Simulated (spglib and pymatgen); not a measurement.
## MnTlI3: a form to analyse

Consider the following.

```cif
data_I12Mn4Tl4
_chemical_formula_sum 'Mn4 Tl4 I12'
_space_group_name_H-M_alt 'P 1'
_space_group_IT_number 1
_cell_length_a 10.24004
_cell_length_b 4.32293
_cell_length_c 16.43102
_cell_angle_alpha 90.000
_cell_angle_beta 90.000
_cell_angle_gamma 90.000
loop_
_space_group_symop_operation_xyz
  'x, y, z'
loop_
_atom_site_label
_atom_site_type_symbol
_atom_site_fract_x
_atom_site_fract_y
_atom_site_fract_z
_atom_site_occupancy
Mn1 Mn 0.66208 0.25000 0.55579 1
Mn2 Mn 0.33792 0.75000 0.44421 1
Mn3 Mn 0.83792 0.75000 0.05579 1
Mn4 Mn 0.16208 0.25000 0.94421 1
Tl1 Tl 0.94367 0.25000 0.32473 1
Tl2 Tl 0.05633 0.75000 0.67527 1
Tl3 Tl 0.55633 0.75000 0.82473 1
Tl4 Tl 0.44367 0.25000 0.17527 1
I1 I 0.97997 0.75000 0.89782 1
I2 I 0.02003 0.25000 0.10218 1
I3 I 0.52003 0.25000 0.39782 1
I4 I 0.47997 0.75000 0.60218 1
I5 I 0.71958 0.75000 0.20998 1
I6 I 0.28042 0.25000 0.79002 1
I7 I 0.78042 0.25000 0.70998 1
I8 I 0.21958 0.75000 0.29002 1
I9 I 0.82699 0.75000 0.49439 1
I10 I 0.17301 0.25000 0.50561 1
I11 I 0.67301 0.25000 0.99439 1
I12 I 0.32699 0.75000 0.00561 1
```

Determine the space group and list the independent atoms.

Orthorhombic, point group mmm, Pearson symbol oP20; the primitive cell holds 20 atoms. Sites, in one of the equivalent choices of origin:

Space group Pnma (No. 62); a = 10.240 Å, b = 4.323 Å, c = 16.431 Å, α = 90.00°, β = 90.00°, γ = 90.00°

| atom | site | symmetry | x | y | z |
|---|---|---|---|---|---|
| Mn | 4c | .m. | 0.1621 | 0.2500 | 0.9442 |
| Tl | 4c | .m. | 0.4437 | 0.2500 | 0.1753 |
| I | 4c | .m. | 0.0200 | 0.2500 | 0.1022 |
| I | 4c | .m. | 0.2196 | 0.7500 | 0.2900 |
| I | 4c | .m. | 0.1730 | 0.2500 | 0.5056 |

The structure is the DFT-relaxed one (GGA, GGA+U or r2SCAN) of Materials Project entry mp-23443. (spglib and pymatgen; tolerance 0.01 Å.)
